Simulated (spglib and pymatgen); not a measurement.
## CdSnAs$_{2}$ in P-4m2

Space group P-4m2 (No. 115); a = b = 4.359 Å, c = 6.192 Å, α = β = γ = 90.00°

| atom | site | symmetry | x | y | z |
|---|---|---|---|---|---|
| Cd | 1a | -4m2 | 0.0000 | 0.0000 | 0.0000 |
| Sn | 1c | -4m2 | 0.5000 | 0.5000 | 0.5000 |
| As | 2g | 2mm. | 0.0000 | 0.5000 | 0.2482 |

In a 2×2×2 supercell of the conventional cell, repeated periodically, the Cd atom at (0.0000, 0.0000, 0.0000) of the first cell is replaced by Sc; no atom relaxes.

Task: Give the symmetry of the changed crystal and its independent sites.

Result: Tetragonal, point group -42m (order 8, from 8), Pearson symbol tP32. Sites in one of the equivalent settings:

Space group P-4m2 (No. 115); a = 8.717 Å, b = 8.717 Å, c = 12.385 Å, α = 90.00°, β = 90.00°, γ = 90.00°

| atom | site | symmetry | x | y | z |
|---|---|---|---|---|---|
| Sc | 1a | -4m2 | 0.0000 | 0.0000 | 0.0000 |
| Cd | 1d | -4m2 | 0.0000 | 0.0000 | 0.5000 |
| Cd | 2g | 2mm. | 0.0000 | 0.5000 | 0.0000 |
| Cd | 2g | 2mm. | 0.0000 | 0.5000 | 0.5000 |
| Cd | 1b | -4m2 | 0.5000 | 0.5000 | 0.0000 |
| Cd | 1c | -4m2 | 0.5000 | 0.5000 | 0.5000 |
| Sn | 8l | 1 | 0.2500 | 0.2500 | 0.2500 |
| As | 4j | .m. | 0.0000 | 0.2500 | 0.1241 |
| As | 4j | .m. | 0.2500 | 0.0000 | 0.3759 |
| As | 4k | .m. | 0.5000 | 0.2500 | 0.1241 |
| As | 4k | .m. | 0.2500 | 0.5000 | 0.3759 |

Structure: Materials Project mp-1226725, relaxed with DFT. By spglib and pymatgen, symprec 0.01 Å.
